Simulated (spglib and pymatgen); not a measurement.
CdTe(Pb$_{3}$O$_{5}$)$_{2}$ structure problem

Input:

```
CdTe(Pb3O5)2
1.0
    4.65439    -5.87701     0.00000
    4.65439     5.87701     0.00000
    0.00000     0.00000    11.51582
Cd Te Pb O
2 2 12 20
Cartesian
  4.65439   0.91446   2.87895
  4.65439  -0.91446   8.63687
  6.28156   0.00000   0.00000
  3.02721   0.00000   5.75791
  6.59713   2.51536   8.75433
  2.71164  -2.51536   2.99642
  6.59713  -2.51536   2.76149
  2.71164   2.51536   8.51940
  4.65439  -5.77945   2.87895
  4.65439   5.77945   8.63687
  4.60412  -3.29113  11.34193
  4.70465   3.29113   5.58402
  4.60412   3.29113   0.17389
  4.70465  -3.29113   5.93180
  2.78146   0.00000   0.00000
  6.52731   0.00000   5.75791
  4.82474   0.72640  10.33660
  4.48403  -0.72640   4.57869
  4.82474  -0.72640   1.17922
  4.48403   0.72640   6.93713
  3.25435  -2.01817  10.04295
  6.05442   2.01817   4.28504
  3.25435   2.01817   1.47287
  6.05442  -2.01817   7.23078
  7.61178  -0.81455   1.21031
  1.69699   0.81455   6.96822
  7.61178   0.81455  10.30551
  1.69699  -0.81455   4.54760
  6.23688  -1.65262  10.44600
  3.07189   1.65262   4.68809
  6.23688   1.65262   1.06982
  3.07189  -1.65262   6.82773
  8.11911   1.40461   7.49334
  1.18966  -1.40461   1.73543
  8.11911  -1.40461   4.02248
  1.18966   1.40461   9.78039
```

Determine the space group and list the independent atoms.

Orthorhombic, point group 222, Pearson symbol oS72; the primitive cell holds 36 atoms. Sites, in one of the equivalent choices of origin:

Space group C222₁ (No. 20); a = 9.309 Å, b = 11.754 Å, c = 11.516 Å, α = β = γ = 90.00°

```
atom  site  symmetry       x       y       z
----  ----  --------  ------  ------  ------
Cd      4b       .2.  0.0000  0.5778  0.2500
Te      4a       2..  0.6748  0.0000  0.0000
Pb      8c         1  0.2087  0.2860  0.2398
Pb      4b       .2.  0.0000  0.0083  0.2500
Pb      8c         1  0.0054  0.2200  0.5151
Pb      4a       2..  0.2988  0.0000  0.0000
O       8c         1  0.0183  0.4382  0.1024
O       8c         1  0.3496  0.1717  0.1279
O       8c         1  0.3177  0.4307  0.1051
O       8c         1  0.3300  0.1406  0.4071
O       8c         1  0.1278  0.1195  0.8493
```

Structure: Materials Project mp-1203009, relaxed with DFT. (spglib and pymatgen; tolerance 0.01 Å.)
